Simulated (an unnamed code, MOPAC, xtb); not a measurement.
Two conformers of C3H9N (SMILES CCCN), B3LYP-D3(BJ)/def2-TZVP minima.
Conformer 1 (charge 0, multiplicity 1):
```
atom    x (Å)    y (Å)    z (Å)
----  -------  -------  -------
C      1.7420  -0.0264  -0.0259
C      0.3194   0.1905   0.4828
C     -0.7452  -0.2095  -0.5407
N     -2.1354  -0.0311  -0.1266
H      2.4834   0.2655   0.7196
H      1.9303   0.5595  -0.9289
H      1.9153  -1.0767  -0.2733
H      0.1764   1.2431   0.7500
H      0.1614  -0.3844   1.4017
H     -0.6091  -1.2610  -0.8119
H     -0.5944   0.3622  -1.4615
H     -2.3152   0.9397   0.1050
H     -2.3289  -0.5714   0.7096
```
Conformer 2 (charge 0, multiplicity 1):
```json
[
 {"atom": "C", "x (Å)": "1.2792", "y (Å)": "0.7995", "z (Å)": "0.0550"},
 {"atom": "C", "x (Å)": "0.7020", "y (Å)": "-0.5138", "z (Å)": "-0.4685"},
 {"atom": "C", "x (Å)": "-0.7464", "y (Å)": "-0.7502", "z (Å)": "-0.0533"},
 {"atom": "N", "x (Å)": "-1.6384", "y (Å)": "0.2650", "z (Å)": "-0.6197"},
 {"atom": "H", "x (Å)": "2.3327", "y (Å)": "0.9011", "z (Å)": "-0.2108"},
 {"atom": "H", "x (Å)": "0.7568", "y (Å)": "1.6612", "z (Å)": "-0.3654"},
 {"atom": "H", "x (Å)": "1.2049", "y (Å)": "0.8562", "z (Å)": "1.1447"},
 {"atom": "H", "x (Å)": "0.7587", "y (Å)": "-0.5319", "z (Å)": "-1.5600"},
 {"atom": "H", "x (Å)": "1.3060", "y (Å)": "-1.3486", "z (Å)": "-0.1005"},
 {"atom": "H", "x (Å)": "-0.7962", "y (Å)": "-0.8077", "z (Å)": "1.0458"},
 {"atom": "H", "x (Å)": "-1.0712", "y (Å)": "-1.7212", "z (Å)": "-0.4343"},
 {"atom": "H", "x (Å)": "-1.4807", "y (Å)": "1.1658", "z (Å)": "-0.1837"},
 {"atom": "H", "x (Å)": "-2.6073", "y (Å)": "0.0246", "z (Å)": "-0.4495"}
]
```

No zero-point or thermal terms.

The state that PM6 reach isn't checked.

Run with the unnamed code (Gaussian orbitals); MOPAC for PM6 (differences of heats of formation); xtb for the GFN methods. Values without a source in brackets are computed.

Problem. One of these levels gives 137.8 meV for the electronic energy of conformer 2 less that of conformer 1. Which one is it?
(A) GFN1-xTB
(B) HF/cc-pVTZ
(C) PM6

Solution. C, PM6. The others give 49.8 (GFN1-xTB), 27.1 (HF/cc-pVTZ)

The unnamed code is a program for electronic structure.
